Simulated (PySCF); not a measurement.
H4Si2. Atoms are numbered in the order given.

```xyz
6

Si    -1.0746    -0.0597     0.0000
Si     1.0746     0.0597     0.0000
H     -1.8298     0.2454    -1.2330
H     -1.8298     0.2454     1.2330
H      1.8298    -0.2454     1.2330
H      1.8298    -0.2454    -1.2330
```

Geometry: TPSSh-D3(BJ)/def2-TZVP.

All values below come from HF/def2-TZVPD in PySCF.

Symmetry labels are those of the subgroup C2h that the program uses (full group C2h).

Q: List the valence orbital energies around the gap with their symmetry. (Estimate from the structure and the level; the computed values follow.)

A: 
```tsv
orbital	symmetry	energy (eV)
HOMO−7	Bg	-115.32
HOMO−6	Bu	-115.30
HOMO−5	Ag	-20.38
HOMO−4	Bu	-17.69
HOMO−3	Au	-13.97
HOMO−2	Bg	-13.25
HOMO−1	Ag	-12.20
HOMO	Bu	-7.63
LUMO	Ag	0.75
LUMO+1	Bu	1.85
LUMO+2	Ag	2.11
LUMO+3	Ag	3.01
```
